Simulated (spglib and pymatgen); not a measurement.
Cs3FeO3 structure problem

An unreduced description of a crystal follows.

```yaml
crystal:
  lattice:
    - [5.86905, 14.51353, 6.64987]
    - [3.84456, -4.32633, -5.16151]
    - [3.02904, 2.16007, -8.41382]
  atoms:
    - { symbol: Cs, position: [0.31403, 0.24725, 0.14833] }
    - { symbol: Cs, position: [0.36483, 0.78321, 0.57379] }
    - { symbol: Cs, position: [0.11812, 0.69636, 0.13373] }
    - { symbol: Cs, position: [0.40381, 0.92681, 0.05855] }
    - { symbol: Cs, position: [0.59972, 0.15956, 0.65213] }
    - { symbol: Cs, position: [0.81403, 0.83397, 0.55719] }
    - { symbol: Cs, position: [0.09972, 0.06442, 0.48201] }
    - { symbol: Cs, position: [0.85301, 0.97757, 0.04195] }
    - { symbol: Cs, position: [0.35301, 0.25957, 0.58561] }
    - { symbol: Cs, position: [0.86483, 0.50121, 0.03013] }
    - { symbol: Cs, position: [0.61812, 0.60122, 0.96361] }
    - { symbol: Cs, position: [0.90381, 0.51353, 0.46741] }
    - { symbol: Fe, position: [0.10033, 0.36912, 0.66047] }
    - { symbol: Fe, position: [0.61751, 0.90348, 0.14329] }
    - { symbol: Fe, position: [0.11751, 0.39166, 0.95527] }
    - { symbol: Fe, position: [0.60033, 0.85730, 0.47245] }
    - { symbol: O, position: [0.14121, 0.66580, 0.65710] }
    - { symbol: O, position: [0.57663, 0.03664, 0.22168] }
    - { symbol: O, position: [0.24399, 0.58523, 0.96862] }
    - { symbol: O, position: [0.49824, 0.61477, 0.16614] }
    - { symbol: O, position: [0.64121, 0.72414, 0.39406] }
    - { symbol: O, position: [0.47385, 0.54495, 0.73876] }
    - { symbol: O, position: [0.97385, 0.17555, 0.64712] }
    - { symbol: O, position: [0.07663, 0.09498, 0.95864] }
    - { symbol: O, position: [0.71960, 0.14601, 0.44960] }
    - { symbol: O, position: [0.99824, 0.20329, 0.17096] }
    - { symbol: O, position: [0.21960, 0.55749, 0.44478] }
    - { symbol: O, position: [0.74399, 0.21583, 0.87698] }
```

Task: What is the symmetry of this crystal? Give space group, standard cell and sites.

Result: Monoclinic, point group 2/m, Pearson symbol mP28; the primitive cell holds 28 atoms. Sites, in one of the equivalent choices of origin:

Space group P2₁/c (No. 14); a = 7.3018 Å, b = 12.1257 Å, c = 7.7549 Å, α = 90.00°, β = 104.74°, γ = 90.00°

```tsv
atom	site	symmetry	x	y	z
Cs	4e	1	0.4544	0.2051	0.4978
Cs	4e	1	0.3351	0.9908	0.1326
Cs	4e	1	0.0218	0.7441	0.4128
Fe	4e	1	0.1560	0.5086	0.1501
O	4e	1	0.1185	0.0323	0.3977
O	4e	1	0.7042	0.1351	0.2695
O	4e	1	0.2524	0.3893	0.2967
```

Structure: Materials Project mp-1193066, relaxed with DFT. (spglib and pymatgen; tolerance 0.01 Å.)
